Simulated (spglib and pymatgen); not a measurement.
The cell below is in an arbitrary setting: basis, origin, orientation and order of atoms are not standard.

```cif
data_Fe4O24V6Zn3
_chemical_formula_sum 'Fe4 O24 V6 Zn3'
_space_group_name_H-M_alt 'P 1'
_space_group_IT_number 1
_cell_length_a 8.14258
_cell_length_b 16.29741
_cell_length_c 11.04582
_cell_angle_alpha 69.933
_cell_angle_beta 60.207
_cell_angle_gamma 125.035
loop_
_space_group_symop_operation_xyz
  'x, y, z'
loop_
_atom_site_label
_atom_site_type_symbol
_atom_site_fract_x
_atom_site_fract_y
_atom_site_fract_z
_atom_site_occupancy
Fe1 Fe 0.89975 0.46722 0.17891 1
Fe2 Fe 0.37445 0.12972 0.10891 1
Fe3 Fe 0.59265 0.04472 0.22411 1
Fe4 Fe 0.06735 0.70722 0.15411 1
O1 O 0.66765 0.30102 0.49771 1
O2 O 0.91785 0.43352 0.82471 1
O3 O 0.59815 0.95702 0.94851 1
O4 O 0.13135 0.96282 0.70681 1
O5 O 0.92405 0.56022 0.42271 1
O6 O 0.68735 0.80772 0.19321 1
O7 O 0.71945 0.16132 0.94851 1
O8 O 0.04925 0.74092 0.50831 1
O9 O 0.29945 0.87342 0.83531 1
O10 O 0.58695 0.26742 0.80301 1
O11 O 0.38015 0.90702 0.53001 1
O12 O 0.04305 0.61422 0.91031 1
O13 O 0.43305 0.75472 0.92491 1
O14 O 0.13825 0.32312 0.96421 1
O15 O 0.82885 0.85132 0.36881 1
O16 O 0.36895 0.21742 0.38451 1
O17 O 0.27385 0.52982 0.95531 1
O18 O 0.83575 0.21162 0.62621 1
O19 O 0.00525 0.07012 0.35051 1
O20 O 0.27975 0.36672 0.13981 1
O21 O 0.24765 0.01312 0.38451 1
O22 O 0.96185 0.10432 0.98251 1
O23 O 0.53405 0.41972 0.40811 1
O24 O 0.69325 0.64462 0.37771 1
V1 V 0.92875 0.19192 0.72801 1
V2 V 0.43795 0.49192 0.88971 1
V3 V 0.03835 0.98252 0.60501 1
V4 V 0.54015 0.30972 0.67311 1
V5 V 0.42695 0.86472 0.65991 1
V6 V 0.52915 0.68252 0.44331 1
Zn1 Zn 0.48355 0.08722 0.66651 1
Zn2 Zn 0.40895 0.80222 0.24781 1
Zn3 Zn 0.55815 0.37222 0.08521 1
```

Question: What is the symmetry of this crystal? Give space group, standard cell and sites.

Answer: Triclinic, point group -1, Pearson symbol aP37; the primitive cell holds 37 atoms. Sites, in one of the equivalent choices of origin:

Space group P-1 (No. 2); a = 6.7678 Å, b = 8.1426 Å, c = 9.9466 Å, α = 105.48°, β = 104.98°, γ = 102.29°

| atom | site | symmetry | x | y | z |
|---|---|---|---|---|---|
| V | 2i | 1 | 0.1047 | 0.0980 | 0.3338 |
| V | 2i | 1 | 0.2225 | 0.6593 | 0.2709 |
| V | 2i | 1 | 0.5953 | 0.2729 | 0.1279 |
| Zn | 1g | -1 | 0.0000 | 0.5000 | 0.5000 |
| Zn | 2i | 1 | 0.2850 | 0.2917 | 0.7963 |
| Fe | 2i | 1 | 0.6200 | 0.0486 | 0.3924 |
| Fe | 2i | 1 | 0.0425 | 0.2092 | 0.0151 |
| O | 2i | 1 | 0.0741 | 0.0562 | 0.1439 |
| O | 2i | 1 | 0.5574 | 0.1365 | 0.2314 |
| O | 2i | 1 | 0.1802 | 0.4403 | 0.1833 |
| O | 2i | 1 | 0.0171 | 0.7228 | 0.1669 |
| O | 2i | 1 | 0.7641 | 0.2165 | 0.0336 |
| O | 2i | 1 | 0.1302 | 0.0268 | 0.6518 |
| O | 2i | 1 | 0.5270 | 0.2237 | 0.7292 |
| O | 2i | 1 | 0.6537 | 0.7462 | 0.0045 |
| O | 2i | 1 | 0.3325 | 0.0404 | 0.4259 |
| O | 2i | 1 | 0.2138 | 0.6985 | 0.4550 |
| O | 2i | 1 | 0.7205 | 0.4900 | 0.2528 |
| O | 2i | 1 | 0.1244 | 0.3125 | 0.4159 |

The structure is the DFT-relaxed one (GGA, GGA+U or r2SCAN) of Materials Project entry mp-542803. (spglib and pymatgen; tolerance 0.01 Å.)
